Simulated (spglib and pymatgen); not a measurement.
An unreduced description of a crystal follows.

```cif
data_O16Sr4Tl4V4
_chemical_formula_sum 'O16 Sr4 Tl4 V4'
_space_group_name_H-M_alt 'P 1'
_space_group_IT_number 1
_cell_length_a 10.18935
_cell_length_b 11.80200
_cell_length_c 12.75222
_cell_angle_alpha 133.618
_cell_angle_beta 36.963
_cell_angle_gamma 149.696
loop_
_space_group_symop_operation_xyz
  'x, y, z'
loop_
_atom_site_label
_atom_site_type_symbol
_atom_site_fract_x
_atom_site_fract_y
_atom_site_fract_z
_atom_site_occupancy
O1 O 0.87495 0.91019 0.06952 1
O2 O 0.38826 0.97594 0.76615 1
O3 O 0.41503 0.64873 0.01033 1
O4 O 0.97251 0.40733 0.96910 1
O5 O 0.36698 0.15565 0.06894 1
O6 O 0.12312 0.84158 0.26615 1
O7 O 0.75116 0.47594 0.77247 1
O8 O 0.74758 0.34158 0.27247 1
O9 O 0.13186 0.65565 0.46968 1
O10 O 0.02969 0.90733 0.56952 1
O11 O 0.91713 0.66879 0.02829 1
O12 O 0.60799 0.16879 0.51033 1
O13 O 0.06997 0.14873 0.52829 1
O14 O 0.53882 0.66187 0.56894 1
O15 O 0.97246 0.16187 0.96968 1
O16 O 0.13297 0.41019 0.46910 1
Sr1 Sr 0.02637 0.88682 0.76853 1
Sr2 Sr 0.56869 0.43070 0.27009 1
Sr3 Sr 0.48025 0.93070 0.26853 1
Sr4 Sr 0.93481 0.38682 0.77009 1
Tl1 Tl 0.68493 0.92837 0.43384 1
Tl2 Tl 0.35935 0.42837 0.10478 1
Tl3 Tl 0.47477 0.38915 0.60478 1
Tl4 Tl 0.49107 0.88915 0.93384 1
V1 V 0.90384 0.42368 0.55107 1
V2 V 0.13106 0.92368 0.98755 1
V3 V 0.93752 0.89384 0.48755 1
V4 V 0.03770 0.39384 0.05107 1
```

**Question.** Find the space group, the conventional cell and the occupied Wyckoff positions.

**Answer.** Orthorhombic, point group 222, Pearson symbol oP28; the primitive cell holds 28 atoms. Sites, in one of the equivalent choices of origin:

Space group P2₁2₁2₁ (No. 19); a = 5.9552 Å, b = 7.6679 Å, c = 10.1893 Å, α = β = γ = 90.00°

| atom | site | symmetry | x | y | z |
|---|---|---|---|---|---|
| Sr | 4a | 1 | 0.4781 | 0.2492 | 0.2950 |
| V | 4a | 1 | 0.0149 | 0.0318 | 0.4181 |
| Tl | 4a | 1 | 0.0196 | 0.5855 | 0.4227 |
| O | 4a | 1 | 0.2400 | 0.4910 | 0.1636 |
| O | 4a | 1 | 0.4986 | 0.0502 | 0.0788 |
| O | 4a | 1 | 0.2531 | 0.0496 | 0.8328 |
| O | 4a | 1 | 0.0672 | 0.2532 | 0.4346 |

The structure is the DFT-relaxed one (GGA, GGA+U or r2SCAN) of Materials Project entry mp-560156. By spglib and pymatgen, symprec 0.01 Å.
